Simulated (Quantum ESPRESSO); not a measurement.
Field gradients of Cs₂TlAsF₆ from PBE PAW (JTH datasets; density from pw.x of a modified build of Quantum ESPRESSO, gradients reconstructed from it by a script). The input of pw.x:

```
&CONTROL
  calculation = 'scf'
  prefix = 'x'
  pseudo_dir = './pseudo'
  outdir = './out'
  tprnfor = .true.
/
&SYSTEM
  ibrav = 0
  nat = 10
  ntyp = 4
  ecutwfc = 45
  ecutrho = 180
  occupations = 'fixed'
  nbnd = 48
/
&ELECTRONS
  conv_thr = 1e-11
/
ATOMIC_SPECIES
Cs 132.905 Cs.GGA_PBE-JTH.UPF
Tl 204.380 Tl.GGA_PBE-JTH.UPF
As 74.922 As.GGA_PBE-JTH.UPF
F 18.998 F.GGA_PBE-JTH.UPF
CELL_PARAMETERS angstrom
    0.000000000000     4.790435000000     4.790435000000
    4.790435000000     0.000000000000     4.790435000000
    4.790435000000     4.790435000000     0.000000000000
ATOMIC_POSITIONS crystal
Cs     0.750000000000     0.750000000000     0.750000000000
Cs     0.250000000000     0.250000000000     0.250000000000
Tl     0.500000000000     0.500000000000     0.500000000000
As     0.000000000000     0.000000000000     0.000000000000
F      0.782960000000     0.217040000000     0.217040000000
F      0.217040000000     0.782960000000     0.782960000000
F      0.217040000000     0.782960000000     0.217040000000
F      0.782960000000     0.217040000000     0.782960000000
F      0.217040000000     0.217040000000     0.782960000000
F      0.782960000000     0.782960000000     0.217040000000
K_POINTS automatic
4 4 4 0 0 0
```
The geometry is a computed Materials Project entry, not a measured one. It is Cs2TlAsF6 in Fm-3m; whether this form has been observed was not checked. Stability against distortions was not tested.

Vzz is the sum of three terms, each taken along its main axis: the smooth valence density, the ions (nucleus and frozen core) with the augmentation charges of all other spheres, and the all-electron minus smooth density in the atom's own sphere. The split hangs on the datasets.  Cores are frozen. Against all-electron runs on small test molecules, this scheme's |Vzz| missed by −6 to +4 % (−29 % in KF) on F.

```
site                         smooth valence density  ions and other spheres  own sphere  Vzz (a.u.)
---------------------------  ----------------------  ----------------------  ----------  ----------
F (atoms 5, 6, 7, 8, 9, 10)                  -0.094                   0.254           …           …
```

Problem. Complete the blanks.

Solution. 
- F (atoms 5, 6, 7, 8, 9, 10), own sphere: 0.711
- F (atoms 5, 6, 7, 8, 9, 10), Vzz (a.u.): 0.871
